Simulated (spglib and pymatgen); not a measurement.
Input:

```
CELL_PARAMETERS angstrom
      6.52129     0.00000     0.00000
      0.00000     6.52129     0.00000
      0.00000     0.00000     6.52129
ATOMIC_POSITIONS crystal
  Sb 0.37381 0.37381 0.37381
  Sb 0.62619 0.62619 0.62619
  Sb 0.12619 0.62619 0.87381
  Sb 0.87381 0.37381 0.12619
  Sb 0.87381 0.12619 0.62619
  Sb 0.12619 0.87381 0.37381
  Sb 0.62619 0.87381 0.12619
  Sb 0.37381 0.12619 0.87381
  Pd 0.00000 0.00000 0.00000
  Pd 0.50000 0.00000 0.50000
  Pd 0.50000 0.50000 0.00000
  Pd 0.00000 0.50000 0.50000
```

Question: Find the space group, the conventional cell and the occupied Wyckoff positions.

Answer: Cubic, point group m-3, Pearson symbol cP12; the primitive cell holds 12 atoms. Sites, in one of the equivalent choices of origin:

Space group Pa-3 (No. 205); a = b = c = 6.521 Å, α = β = γ = 90.00°

| atom | site | symmetry | x | y | z |
|---|---|---|---|---|---|
| Sb | 8c | .3. | 0.3738 | 0.3738 | 0.3738 |
| Pd | 4a | .-3. | 0.0000 | 0.0000 | 0.0000 |

The structure is the DFT-relaxed one (GGA, GGA+U or r2SCAN) of Materials Project entry mp-1356. Analysis: spglib and pymatgen, 0.01 Å.
